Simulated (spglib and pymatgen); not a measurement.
Ho2(SeO3)3 in P-1

Space group P-1 (No. 2); a = 6.9790 Å, b = 8.0052 Å, c = 8.9195 Å, α = 71.65°, β = 70.27°, γ = 66.14°

| atom | site | symmetry | x | y | z |
|---|---|---|---|---|---|
| Ho | 2i | 1 | 0.2578 | 0.2638 | 0.2034 |
| Ho | 2i | 1 | 0.6667 | 0.2722 | 0.4102 |
| Se | 2i | 1 | 0.1149 | 0.2411 | 0.5890 |
| Se | 2i | 1 | 0.4272 | 0.7761 | 0.1968 |
| Se | 2i | 1 | 0.8535 | 0.2484 | 0.0341 |
| O | 2i | 1 | 0.1566 | 0.0127 | 0.6561 |
| O | 2i | 1 | 0.1689 | 0.5651 | 0.1195 |
| O | 2i | 1 | 0.0346 | 0.7043 | 0.5507 |
| O | 2i | 1 | 0.3457 | 0.2496 | 0.4387 |
| O | 2i | 1 | 0.9329 | 0.3065 | 0.1678 |
| O | 2i | 1 | 0.5925 | 0.2879 | 0.1494 |
| O | 2i | 1 | 0.6509 | 0.7943 | 0.0515 |
| O | 2i | 1 | 0.6406 | 0.0570 | 0.6935 |
| O | 2i | 1 | 0.5180 | 0.5936 | 0.3494 |

Problem. Expand the sites to the full conventional cell.

Solution. 28 atoms, in fractional coordinates:

```csv
atom,x,y,z
Ho,0.2578,0.2638,0.2034
Ho,0.7422,0.7362,0.7966
Ho,0.3333,0.7278,0.5898
Ho,0.6667,0.2722,0.4102
Se,0.1149,0.2411,0.5890
Se,0.8851,0.7589,0.4110
Se,0.4272,0.7761,0.1968
Se,0.5728,0.2239,0.8032
Se,0.1465,0.7516,0.9659
Se,0.8535,0.2484,0.0341
O,0.1566,0.0127,0.6561
O,0.8434,0.9873,0.3439
O,0.1689,0.5651,0.1195
O,0.8311,0.4349,0.8805
O,0.0346,0.7043,0.5507
O,0.9654,0.2957,0.4493
O,0.3457,0.2496,0.4387
O,0.6543,0.7504,0.5613
O,0.0671,0.6935,0.8322
O,0.9329,0.3065,0.1678
O,0.4075,0.7121,0.8506
O,0.5925,0.2879,0.1494
O,0.3491,0.2057,0.9485
O,0.6509,0.7943,0.0515
O,0.3594,0.9430,0.3065
O,0.6406,0.0570,0.6935
O,0.4820,0.4064,0.6506
O,0.5180,0.5936,0.3494
```

The structure is the DFT-relaxed one (GGA, GGA+U or r2SCAN) of Materials Project entry mp-769014. Analysis: spglib and pymatgen, 0.01 Å.
